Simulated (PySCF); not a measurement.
Gas-phase reaction: 2 C2H3Cl + 3 CH3CHF2 + C4H6 (butadiene) → 2 CH3Cl + 6 CH2CHF

Energies from PySCF, thermal terms from the rigid-rotor harmonic-oscillator model, ideal gas at 1 bar. † marks an energy on the PBE0/def2-TZVP geometry and frequencies; other levels use their own. MP2 and CCSD(T) freeze the core. 6-31G* has spherical d functions here. All species are closed-shell singlets. B3LYP is the form with VWN-RPA correlation. MP2 isn't extrapolated to the basis-set limit; its ΔH°(298 K) is 396.3 kJ in def2-SVP and 366.3 kJ in def2-TZVPP. CCSD(T) isn't extrapolated to the basis-set limit; its ΔH°(298 K) is 369.7 kJ in def2-SVP and 339.3 kJ in def2-TZVPP. The harmonic model lacks anharmonicity and excited electronic states, which grow with temperature; levels with a mode under 35 cm⁻¹ are left out. Internal rotation in CH3CHF2, C4H6 (butadiene) is treated as a harmonic vibration of one conformer, which makes the entropy rough.

```tsv
level	ΔE electronic, kJ	ΔH°(298 K), kJ	ΔS°(298 K), J/K	ΔG°(600 K), kJ
B3LYP/6-31G*	351	328	336	126
BLYP/def2-TZVP†	274	252	334	52
CCSD(T)/def2-SVP†	392	370	334	170
CCSD(T)/def2-TZVPP†	362	339	334	139
HF/def2-TZVP†	328	305	334	105
M06-2X/def2-TZVP†	362	339	334	140
MP2/def2-TZVPP†	389	366	334	166
PBE0/def2-SVP†	406	384	334	184
PBE0/def2-TZVP	370	347	334	147
r2SCAN/def2-TZVP†	371	348	334	148
ωB97X-V/def2-TZVP†	375	352	334	152
```
ΔH° is lowest at BLYP/def2-TZVP† and highest at PBE0/def2-SVP†. No reference value is set beside these.
